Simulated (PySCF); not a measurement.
Gas-phase reaction: 4 GaH3 + 2 CH2NH + 2 C3H5 (allyl) → 4 GaH(CH3)2 + N2

Energies from PySCF, thermal terms from the rigid-rotor harmonic-oscillator model, ideal gas at 1 bar. † marks an energy on the PBE0/def2-TZVP geometry and frequencies; other levels use their own. MP2 freezes the core. 6-31G* has spherical d functions here. Open shells (unrestricted): C3H5 (allyl) (multiplicity 2); the rest are closed-shell singlets. B3LYP is the form with VWN-RPA correlation. Ga: all electrons, no relativistic terms. GaH3, CH2NH, GaH(CH3)2: computed as isolated molecules; such fragments, hydroxides, amides, oligomers or adducts are transient or little studied in the gas. MP2 isn't extrapolated to the basis-set limit. Warning, spin contamination: C3H5 (allyl) (MP2/def2-SVP†).

B3LYP/6-31G* gives ΔH°(298 K) = -854 kJ.

### Question
What do ωB97X-V/def2-TZVP†, MP2/def2-SVP†, B3LYP/def2-TZVP† give?

### Answer
ωB97X-V/def2-TZVP†: -935 kJ; MP2/def2-SVP†: -1010 kJ; B3LYP/def2-TZVP†: -832 kJ. For scale, ΔH°(298 K) is -854 kJ at this level, -928 kJ at ωB97M-V/def2-TZVP†, and runs from -1074 to -694 kJ over the 19 levels computed († marks an energy on the PBE0/def2-TZVP geometry).
